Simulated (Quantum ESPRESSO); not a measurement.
**Convergence study of the SCF threshold for CsI (P4mm, 2 atoms in the cell)**

```
CsI
1.0
    4.55629     0.00000     0.00000
    0.00000     4.55629     0.00000
    0.00000     0.00000     4.55629
Cs I
1 1
Direct
  0.00000   0.00000   0.01097
  0.50000   0.50000   0.50000
```

Level of theory: PBEsol, PseudoDojo standard norm-conserving (PBESOL) pseudopotentials (plane waves; Quantum ESPRESSO).

Base settings: ecutwfc = 70 Ry; occupations = smearing; smearing = fermi-dirac; degauss = 0.000734986 Ry; potentials = {Cs: Cs.upf, I: I.upf}; K_POINTS = automatic 5 5 5 0 0 0; conv_thr = 1e-09 Ry.

The mesh stays at the base's, so the ladder's end is converged at best in this setting alone.

Only quantities that move along the ladder and can be compared are tabulated.

The count of work is k-points × plane waves × bands × iterations; it is no time. 

The starting cell has typed, rounded lattice constants, without a prior relaxation at this level. Its lattice was rescaled by up to half a per cent. One atom was moved a little off its site on purpose. Spin-orbit coupling is off.

| conv_thr | free energy less the last step's (meV/atom) | pressure (GPa) | gap on the mesh (eV) | count of work / last |
|---|---|---|---|---|
| 0.0073 Ry | 12.00 | -1.75 | 3.542 | 0.20 |
| 0.00073 Ry | 0.48 | -0.33 | 3.761 | 0.30 |
| 7.3e-05 Ry | 0.04 | -0.37 | 3.782 | 0.40 |
| 7.3e-06 Ry | 0.04 | -0.37 | 3.782 | 0.40 |
| 7.3e-07 Ry | 0.00 | -0.39 | 3.778 | 0.50 |
| 7.3e-08 Ry | 0.00 | -0.39 | 3.779 | 0.60 |
| 7.3e-09 Ry | 0.00 | -0.39 | 3.779 | 0.60 |
| 1e-09 Ry | 0.00 | -0.39 | 3.780 | 0.70 |
| 7.3e-10 Ry | 0.00 | -0.39 | 3.780 | 0.70 |
| 7.3e-12 Ry | 0.00 | -0.39 | 3.780 | 0.90 |
| 7.3e-14 Ry | 0.00 | -0.39 | 3.780 | 1.0 |

Coarsest conv_thr that holds the free energy within 2 meV/atom of the last step, with all finer ones: 0.00073 Ry, at 0.30 of the last step's count of work; the step before is off by 12 meV/atom.

Coarsest conv_thr that holds the pressure within 0.5 GPa of the last step, with all finer ones: 0.00073 Ry, at 0.30 of the last step's count of work; the step before is off by 1.4 GPa.

Coarsest conv_thr that holds the gap on the mesh within 0.01 eV of the last step, with all finer ones: 7.3e-05 Ry, at 0.40 of the last step's count of work; the step before is off by 0.019 eV.
